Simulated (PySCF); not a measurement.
Gas-phase reaction: 6 GaH(CH3)2 + C3H7 (i-propyl) + C3H5 (allyl) ⇌ 6 Ga(CH3)3

Computed with PySCF and rigid-rotor harmonic-oscillator thermochemistry at 1 bar. † marks an energy on the PBE0/def2-TZVP geometry and frequencies; other levels use their own. MP2 freezes the core. Open shells (unrestricted): C3H7 (i-propyl) (multiplicity 2), C3H5 (allyl) (multiplicity 2); the rest are closed-shell singlets. Ga: all electrons, no relativistic terms. GaH(CH3)2: computed as isolated molecules; such fragments, hydroxides, amides, oligomers or adducts are transient or little studied in the gas. MP2 isn't extrapolated to the basis-set limit. Warning, spin contamination: C3H5 (allyl) (MP2/def2-SVP†, MP2/def2-TZVPP†).

```json
[
 {"level": "M06-2X/def2-TZVP†", "ΔH°(298 K), kJ": "-597"},
 {"level": "MP2/def2-SVP†", "ΔH°(298 K), kJ": "(withheld)"},
 {"level": "MP2/def2-TZVPP†", "ΔH°(298 K), kJ": "-654"},
 {"level": "PBE/def2-SVP", "ΔH°(298 K), kJ": "(withheld)"},
 {"level": "PBE0/def2-QZVP†", "ΔH°(298 K), kJ": "-539"},
 {"level": "PBE0/def2-TZVP", "ΔH°(298 K), kJ": "(withheld)"},
 {"level": "r2SCAN/def2-TZVP†", "ΔH°(298 K), kJ": "(withheld)"},
 {"level": "LDA/def2-TZVP†", "ΔH°(298 K), kJ": "-615"},
 {"level": "ωB97M-V/def2-TZVP†", "ΔH°(298 K), kJ": "-561"}
]
```

**Question.** Complete the blanks.

**Answer.** 
- MP2/def2-SVP†, ΔH°(298 K), kJ: -579
- PBE/def2-SVP, ΔH°(298 K), kJ: -513
- PBE0/def2-TZVP, ΔH°(298 K), kJ: -537
- r2SCAN/def2-TZVP†, ΔH°(298 K), kJ: -522
